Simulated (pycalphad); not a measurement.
**Phase fractions of Sn-95.4Zr (at.%)**

CALPHAD calculation (pycalphad, COST 507 light-alloy database (1999)), 1 atm. The data set is of 1999 and partly superseded. Phase fractions are per mole of atoms. Diffusion is slow at the low end, where real alloys seldom reach equilibrium.

```json
[
 {"T (K)": "2000", "BCC_A2": "0.982", "LIQUID": "0.018", "SNZR4": "-", "HCP_A3": "-"},
 {"T (K)": "1350", "BCC_A2": "1.000", "LIQUID": "-", "SNZR4": "-", "HCP_A3": "-"},
 {"T (K)": "1250", "BCC_A2": "0.434", "LIQUID": "-", "SNZR4": "-", "HCP_A3": "0.566"},
 {"T (K)": "1150", "BCC_A2": "-", "LIQUID": "-", "SNZR4": "0.036", "HCP_A3": "0.964"},
 {"T (K)": "1050", "BCC_A2": "-", "LIQUID": "-", "SNZR4": "0.126", "HCP_A3": "0.874"},
 {"T (K)": "950", "BCC_A2": "-", "LIQUID": "-", "SNZR4": "…", "HCP_A3": "…"},
 {"T (K)": "850", "BCC_A2": "-", "LIQUID": "-", "SNZR4": "0.212", "HCP_A3": "0.788"},
 {"T (K)": "750", "BCC_A2": "-", "LIQUID": "-", "SNZR4": "…", "HCP_A3": "…"},
 {"T (K)": "650", "BCC_A2": "-", "LIQUID": "-", "SNZR4": "0.229", "HCP_A3": "0.771"},
 {"T (K)": "550", "BCC_A2": "-", "LIQUID": "-", "SNZR4": "0.230", "HCP_A3": "0.770"}
]
```

Question: What belongs in the gaps?

Answer: 
- 950, SNZR4: 0.183
- 950, HCP_A3: 0.817
- 750, SNZR4: 0.224
- 750, HCP_A3: 0.776

Database names, with the compositions (at.%) that they take in these runs: SNZR4: Zr 80 Sn 20. BCC_A2 is bcc; HCP_A3 is hcp.
